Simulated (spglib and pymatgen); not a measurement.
**HgPd5Se in P4/mmm**

Space group P4/mmm (No. 123); a = b = 4.046 Å, c = 7.126 Å, α = β = γ = 90.00°

```json
[
 {"atom": "Hg", "site": "1c", "symmetry": "4/mmm", "x": "0.5000", "y": "0.5000", "z": "0.0000"},
 {"atom": "Pd", "site": "1a", "symmetry": "4/mmm", "x": "0.0000", "y": "0.0000", "z": "0.0000"},
 {"atom": "Pd", "site": "4i", "symmetry": "2mm.", "x": "0.0000", "y": "0.5000", "z": "0.2866"},
 {"atom": "Se", "site": "1b", "symmetry": "4/mmm", "x": "0.0000", "y": "0.0000", "z": "0.5000"}
]
```

The cell is strained by -2 % along [111]; perpendicular directions and fractional coordinates are kept.

Which space group has the crystal after this change?

Monoclinic, point group 2/m (order 4, from 16), Pearson symbol mS14. Geometry alone; nothing is said of energy. Sites in one of the equivalent settings:

Space group C2/m (No. 12); a = 5.678 Å, b = 5.722 Å, c = 7.039 Å, α = 90.00°, β = 91.13°, γ = 90.00°

| atom | site | symmetry | x | y | z |
|---|---|---|---|---|---|
| Hg | 2b | 2/m | 0.0000 | 0.5000 | 0.0000 |
| Pd | 2a | 2/m | 0.0000 | 0.0000 | 0.0000 |
| Pd | 8j | 1 | 0.2500 | 0.2500 | 0.2866 |
| Se | 2c | 2/m | 0.5000 | 0.5000 | 0.5000 |

Coordinates from mp-1077944 of the Materials Project (computed, not measured). Analysis: spglib and pymatgen, 0.01 Å.
